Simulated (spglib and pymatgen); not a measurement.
## Gd(Re2Si)2 in P4₂/mnm

Space group P4₂/mnm (No. 136); a = b = 7.3836 Å, c = 4.1375 Å, α = β = γ = 90.00°

| atom | site | symmetry | x | y | z |
|---|---|---|---|---|---|
| Gd | 2b | m.mm | 0.0000 | 0.0000 | 0.5000 |
| Si | 4g | m.2m | 0.2903 | 0.2903 | 0.5000 |
| Re | 8i | m.. | 0.0934 | 0.3427 | 0.0000 |

Task: Expand the sites to the full conventional cell.

Result: 14 atoms, in fractional coordinates:

```tsv
atom	x	y	z
Gd	0.0000	0.0000	0.5000
Gd	0.5000	0.5000	0.0000
Si	0.2097	0.7903	0.0000
Si	0.2903	0.2903	0.5000
Si	0.7097	0.7097	0.5000
Si	0.7903	0.2097	0.0000
Re	0.0934	0.3427	0.0000
Re	0.1573	0.5934	0.5000
Re	0.3427	0.0934	0.0000
Re	0.4066	0.8427	0.5000
Re	0.5934	0.1573	0.5000
Re	0.6573	0.9066	0.0000
Re	0.8427	0.4066	0.5000
Re	0.9066	0.6573	0.0000
```

Coordinates from mp-1105253 of the Materials Project (computed, not measured). Analysis: spglib and pymatgen, 0.01 Å.
